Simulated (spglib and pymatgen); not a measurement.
This cell was written in a non-standard basis with a shifted origin.

```xyz
12
Lattice="8.6811 0.8735 3.8019 10.3568 7.2597 3.9790 6.4583 -4.6867 10.1548" Properties=species:S:1:pos:R:3 pbc="T T T"
C      3.9482     0.8045     3.0075
C      8.6594     2.1684     3.8491
S     22.1383     3.0498    16.1633
S      7.2844     2.4961     4.8271
S     12.1901     0.5792     8.0648
S     15.5570    -1.4196    12.7486
S     11.6888     3.0923     6.5459
S     17.7340     2.4536    14.4446
Tl     9.1854     1.4688     7.3560
Tl     5.9324     3.7525     2.3467
Tl    20.2374     4.0771    13.6344
Tl    17.0320     6.4801     8.4889
```

### Question
What is the symmetry of this crystal? Give space group, standard cell and sites.

### Answer
Monoclinic, point group 2/m, Pearson symbol mS24; the primitive cell holds 12 atoms. Sites, in one of the equivalent choices of origin:

Space group C2/c (No. 15); a = 9.913 Å, b = 8.730 Å, c = 9.517 Å, α = γ = 90.00°, β = 116.16°

```json
[
 {"atom": "Tl", "site": "8f", "symmetry": "1", "x": "0.3594", "y": "0.2554", "z": "0.3763"},
 {"atom": "C", "site": "4e", "symmetry": "2", "x": "0.0000", "y": "0.0834", "z": "0.2500"},
 {"atom": "S", "site": "8f", "symmetry": "1", "x": "0.3609", "y": "0.4857", "z": "0.0986"},
 {"atom": "S", "site": "4e", "symmetry": "2", "x": "0.0000", "y": "0.2810", "z": "0.2500"}
]
```

The structure is the DFT-relaxed one (GGA, GGA+U or r2SCAN) of Materials Project entry mp-2679737. (spglib and pymatgen; tolerance 0.01 Å.)
